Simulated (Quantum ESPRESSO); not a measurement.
## A self-consistent single point of NaLi3 (P1, 8 atoms in the cell) with Quantum ESPRESSO

Method of the run: PBEsol, GBRV 1.5 ultrasoft (PBESOL) pseudopotentials (plane waves; Quantum ESPRESSO 7.5).

The input file:

```fortran
&CONTROL
  calculation = 'scf',
  prefix = 'pwscf',
  outdir = './work',
  pseudo_dir = './',
  tprnfor = .true.,
  tstress = .true.,
/
&SYSTEM
  ibrav = 0,
  nat = 8,
  ntyp = 2,
  ecutwfc = 40,
  ecutrho = 200,
  occupations = 'smearing',
  smearing = 'fd',
  degauss = 0.0073499,
/
&ELECTRONS
  conv_thr = 1.0d-9,
/
ATOMIC_SPECIES
Na    22.9898  na_pbesol_v1.5.uspp.F.UPF
Li     6.9400  li_pbesol_v1.4.uspp.F.UPF
ATOMIC_POSITIONS {crystal}
Na    0.335780000    0.675954000    0.742452000
Na    0.677043000    0.334109000    0.249233000
Li    0.156187000    0.323006000    0.244373000
Li    0.845287000    0.679749000    0.761056000
Li    0.835501000    0.155368000    0.748064000
Li    0.157195000    0.837668000    0.249251000
Li    0.682109000    0.840289000    0.245540000
Li    0.310898000    0.153858000    0.760032000
K_POINTS {automatic}
4 4 5  0 0 0
CELL_PARAMETERS {angstrom}
   6.545170000     0.000000000     0.000000000
  -3.272585000     5.668283000     0.000000000
   0.000000000     0.000000000     5.393970000
```

Output (repeated stretches shortened):

```
     G-vector sticks info
     --------------------
     sticks:   dense  smooth     PW     G-vecs:    dense   smooth      PW
     Sum        2107    1675    475                64479    46055    6903

     bravais-lattice index     =            0
     lattice parameter (alat)  =      12.3686  a.u.
     unit-cell volume          =    1350.4471 (a.u.)^3
     number of atoms/cell      =            8
     number of atomic types    =            2
     number of electrons       =        36.00
     number of Kohn-Sham states=           22
     kinetic-energy cutoff     =      40.0000  Ry
     charge density cutoff     =     200.0000  Ry
     scf convergence threshold =      1.0E-09
     mixing beta               =       0.7000
     number of iterations used =            8  plain     mixing
     Exchange-correlation= SLA  PW   PSX  PSC
                           (   1   4  10   8   0   0   0)

     crystal axes: (cart. coord. in units of alat)
               a(1) = (   1.000000   0.000000   0.000000 )
               a(2) = (  -0.500000   0.866025   0.000000 )
               a(3) = (   0.000000   0.000000   0.824115 )

     reciprocal axes: (cart. coord. in units 2 pi/alat)
               b(1) = (  1.000000  0.577350 -0.000000 )
               b(2) = (  0.000000  1.154701  0.000000 )
               b(3) = (  0.000000 -0.000000  1.213424 )

     ./na_pbesol_v1.5.uspp.F.UPF
     Pseudo is Ultrasoft, Zval =  9.0
     Using radial grid of  819 points,  5 beta functions with:
     Q(r) pseudized with  8 coefficients,  rinner =    1.250   1.250   1.250
                                                       1.250   1.250

     ./li_pbesol_v1.4.uspp.F.UPF
     Pseudo is Ultrasoft, Zval =  3.0
     Using radial grid of  751 points,  5 beta functions with:
     Q(r) pseudized with 10 coefficients,  rinner =    1.150   1.150   1.150

     atomic species   valence    mass     pseudopotential
     Na                9.00    22.98980     Na( 1.00)
     Li                3.00     6.94000     Li( 1.00)

     No symmetry found

   Cartesian axes

     site n.     atom                  positions (alat units)
         1        Na     tau(   1) = (  -0.0021970   0.5853933   0.6118655  )
         2        Na     tau(   2) = (   0.5099885   0.2893469   0.2053965  )
         3        Li     tau(   3) = (  -0.0053160   0.2797314   0.2013914  )
         4        Li     tau(   4) = (   0.5054125   0.5886799   0.6271973  )
         5        Li     tau(   5) = (   0.7578170   0.1345526   0.6164904  )
         6        Li     tau(   6) = (  -0.2616390   0.7254417   0.2054114  )
         7        Li     tau(   7) = (   0.2619645   0.7277116   0.2023531  )
         8        Li     tau(   8) = (   0.2339690   0.1332449   0.6263534  )

     number of k points=    42  Fermi-Dirac smearing, width (Ry)=  0.0073
                       cart. coord. in units 2pi/alat
        k(    1) = (   0.0000000   0.0000000   0.0000000), wk =   0.0250000
        k(    2) = (   0.0000000   0.0000000   0.2426847), wk =   0.0500000
        k(    3) = (   0.0000000   0.0000000   0.4853694), wk =   0.0500000
   [... 39 lines left out ...]

     Dense  grid:    64479 G-vectors     FFT dimensions: (  60,  60,  45)

     Smooth grid:    46055 G-vectors     FFT dimensions: (  50,  50,  45)

     Initial potential from superposition of free atoms

     starting charge      33.2823, renormalised to      36.0000

     Self-consistent Calculation

     iteration #  1     ecut=    40.00 Ry     beta= 0.70
     Davidson diagonalization with overlap
     ethr =  1.00E-02,  avg # of iterations =  2.0

     total energy              =    -275.36339365 Ry
     estimated scf accuracy    <       3.24827884 Ry

     iteration #  2     ecut=    40.00 Ry     beta= 0.70
     Davidson diagonalization with overlap
     ethr =  9.02E-03,  avg # of iterations =  2.0

     total energy              =    -276.43201274 Ry
     estimated scf accuracy    <       0.62953713 Ry

     iteration #  3     ecut=    40.00 Ry     beta= 0.70
     Davidson diagonalization with overlap
     ethr =  1.75E-03,  avg # of iterations =  2.0

     total energy              =    -276.51767807 Ry
     estimated scf accuracy    <       0.02250107 Ry

   [... 5 blocks of this kind left out ...]

     iteration #  9     ecut=    40.00 Ry     beta= 0.70
     Davidson diagonalization with overlap
     ethr =  6.14E-10,  avg # of iterations =  3.5

     total energy              =    -276.52647643 Ry
     estimated scf accuracy    <          6.9E-09 Ry

     iteration # 10     ecut=    40.00 Ry     beta= 0.70
     Davidson diagonalization with overlap
     ethr =  1.91E-11,  avg # of iterations =  5.2

     End of self-consistent calculation

          k = 0.0000 0.0000 0.0000 (  5745 PWs)   bands (ev):

   -51.0579 -51.0518 -45.2735 -45.2701 -45.2530 -45.2485 -45.2475 -45.2381
   -23.1572 -23.1550 -23.1505 -23.1491 -23.1483 -23.1421  -2.3584   0.9114
     1.2157   1.2876   1.3343   1.8730   1.9241   1.9510

          k = 0.0000 0.0000 0.2427 (  5769 PWs)   bands (ev):

   -51.0579 -51.0518 -45.2731 -45.2704 -45.2527 -45.2489 -45.2474 -45.2382
   -23.1571 -23.1549 -23.1505 -23.1492 -23.1483 -23.1423  -2.1836   0.3299
     1.0793   1.4272   1.4682   1.9397   1.9985   2.0098

   [... 40 blocks of this kind left out ...]

     the Fermi energy is     1.0952 ev

!    total energy              =    -276.52647644 Ry
     estimated scf accuracy    <          8.9E-10 Ry
     smearing contrib. (-TS)   =      -0.01065307 Ry
     internal energy E=F+TS    =    -276.51582336 Ry

     The total energy is F=E-TS. E is the sum of the following terms:
     one-electron contribution =    -246.86038713 Ry
     hartree contribution      =     116.76731657 Ry
     xc contribution           =     -47.71811786 Ry
     ewald contribution        =     -98.70463495 Ry

     convergence has been achieved in  10 iterations

     Forces acting on atoms (cartesian axes, Ry/au):

     atom    1 type  1   force =     0.00147761   -0.00340673    0.00089338
     atom    2 type  1   force =    -0.00478046   -0.00107108    0.00181680
     atom    3 type  2   force =     0.00303680   -0.00102371    0.00070700
     atom    4 type  2   force =    -0.00220881   -0.00040864   -0.00258095
     atom    5 type  2   force =     0.00175344    0.00107927   -0.00000884
     atom    6 type  2   force =     0.00005887    0.00258826    0.00091331
     atom    7 type  2   force =     0.00083870   -0.00037701    0.00051182
     atom    8 type  2   force =    -0.00017615    0.00261965   -0.00225250

     Total force =     0.009445     Total SCF correction =     0.000049

          total   stress  (Ry/bohr**3)                   (kbar)     P=       -2.87
  -0.00000761  -0.00000009   0.00000088           -1.12       -0.01        0.13
  -0.00000009  -0.00000853  -0.00000074           -0.01       -1.25       -0.11
   0.00000088  -0.00000074  -0.00004232            0.13       -0.11       -6.23

   JOB DONE.
```

The run converged in 10 iterations.

The starting cell comes from a database of computed structures (which also holds hypothetical and non-ambient phases and stackings), without a prior relaxation at this level. Its atoms were displaced at random from the sites of space group no. 194.

Cost on one core of a shared machine: roughly 60 s.
